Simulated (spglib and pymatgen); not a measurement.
**Rb$_{2}$LiCeF$_{6}$ structure problem**

A powder of Rb2LiCeF6 is cubic.

Simulated powder pattern, Cu Kα, λ = 1.54184 Å (kinematic, ideal powder, no thermal factors, no anomalous dispersion; the 18 strongest lines at most, above 1 %, up to 2θ = 90°):

```tsv
2θ (°)	I/Imax (%)
17.27	45
28.39	100
33.42	31
34.95	12
40.58	46
44.41	15
50.27	41
53.55	9.5
58.74	28
61.71	9.2
66.50	18
69.29	3.6
70.21	2.8
73.83	9.1
76.51	5.1
80.90	22
83.51	7.2
87.83	4.4
```

Task: Assign Miller indices and find the cell.

Result: With 1/d² = (h² + k² + l²)/a², the values of sin²θ stand in the ratios 3 : 8 : 11 : 12 : 16 : 19 : 24 : 27 : 32 : 35 : 40 : 43 : 44 : 48 : 51 : 56 : 59 : 64. Centring F, a = 8.8922 Å, b = 8.8922 Å, c = 8.8922 Å, α = 90.00°, β = 90.00°, γ = 90.00°. Lines: 17.27° (111), 28.39° (220), 33.42° (311), 34.95° (222), 40.58° (400), 44.41° (331), 50.27° (422), 53.55° (511)+(333), 58.74° (440), 61.71° (531), 66.50° (620), 69.29° (533), 70.21° (622), 73.83° (444), 76.51° (711)+(551), 80.90° (642), 83.51° (731)+(553), 87.83° (800). The structure behind the pattern has space group Fm-3m (No. 225); the lines alone need not fix it.

The structure is the DFT-relaxed one (GGA, GGA+U or r2SCAN) of Materials Project entry mp-1110655. By spglib and pymatgen, symprec 0.01 Å.
